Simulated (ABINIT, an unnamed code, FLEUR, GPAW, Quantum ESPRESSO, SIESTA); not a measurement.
## Code comparison for MgH₂ (P1, 3 atoms in the cell)

Self-consistent single point.

```
MgH2
1.0
    0.00000     2.38106     2.38106
    2.38106     0.00000     2.38106
    2.38106     2.38106     0.00000
Mg H
1 2
Direct
  0.99713   0.01380   0.96316
  0.76024   0.76122   0.73891
  0.24263   0.22497   0.29792
```

All programs got the same cell, k-point mesh and kind of occupations (in the unnamed code's words: kpoints.mp_grid.grid = 11 11 11; scf.occupations.method = fermi_dirac; scf.occupations.width = 0.05 eV); potentials, basis and cutoffs are each program's usual ones.

```json
[
 {"code": "ABINIT", "model": "PBEsol, PAW (JTH v2.0 PBE PAW, files made for PBE)", "pressure (GPa)": "0.05", "largest force (eV/Å)": "0.884", "cutoff": "30 Ha"},
 {"code": "FLEUR", "model": "PBEsol, all-electron FLAPW (FLEUR), scalar-relativistic valence", "pressure (GPa)": "–", "largest force (eV/Å)": "0.884", "cutoff": "Kmax 4.7 1/bohr"},
 {"code": "GPAW", "model": "PBEsol, GPAW PAW datasets PBEsol (made by gpaw-setup)", "pressure (GPa)": "0.12", "largest force (eV/Å)": "0.891", "cutoff": "800 eV"},
 {"code": "SIESTA", "model": "GGA PBEsol, numerical atomic orbitals DZP, PseudoDojo PBEsol standard norm-conserving potentials (rewritten from UPF to PSML)", "pressure (GPa)": "2.97", "largest force (eV/Å)": "0.941", "cutoff": "grid 400 Ry"},
 {"code": "unnamed code", "model": "PBEsol, PAW files made with PBE", "pressure (GPa)": "-0.05", "largest force (eV/Å)": "0.885", "cutoff": "default"},
 {"code": "Quantum ESPRESSO", "model": "PBEsol, GBRV 1.5 ultrasoft (PBESOL) pseudopotentials", "pressure (GPa)": "0.04", "largest force (eV/Å)": "0.883", "cutoff": "40 Ry"}
]
```

Size of the force on each atom (eV/Å): Sizes of forces hide their directions.

```
code                Mg1     H2     H3
----------------  -----  -----  -----
ABINIT            0.780  0.263  0.884
FLEUR             0.779  0.264  0.884
GPAW              0.788  0.265  0.891
SIESTA            0.838  0.288  0.941
unnamed           0.780  0.264  0.885
Quantum ESPRESSO  0.779  0.264  0.883
```

A dash marks a value that a program does not give, or that is left out as unsure.

The spread over the programs that give each value: pressure within 3.02 GPa; largest force within 0.058 eV/Å.

The starting cell comes from a database of computed structures (which also holds hypothetical and non-ambient phases and stackings), without a prior relaxation at this level. Its atoms were displaced at random from the sites of space group no. 225.

Task: Why do the programs differ, and what cannot be compared?

Result: Differences of this kind can come from the potentials, where these differ, and from what each basis and cutoff leave unconverged. The zero of total energies and Fermi levels follows the potentials and each program's conventions, so they are not compared here. SIESTA uses small atom-centred bases, whose incompleteness enters pressures, forces and empty levels differently from a plane-wave cutoff. FLEUR treats all electrons, but the usual bases taken here (sphere radii, linearisation, local orbitals, empty states) were not tested for convergence, so the values are no reference for the others. The unnamed code's pressure is given at a fixed set of plane waves, as the other plane-wave codes print theirs; with its correction for the finite basis it is 0.05 GPa. In the pressure, SIESTA (by 2.92) lies more than 1 GPa from the median of the plane-wave programs.

Left out of this page: CP2K (unsound by tests on forces, stress, charge or solver warnings).

The unnamed code is a quantum-chemistry and plane-wave program.

Keys are those of the unnamed code.
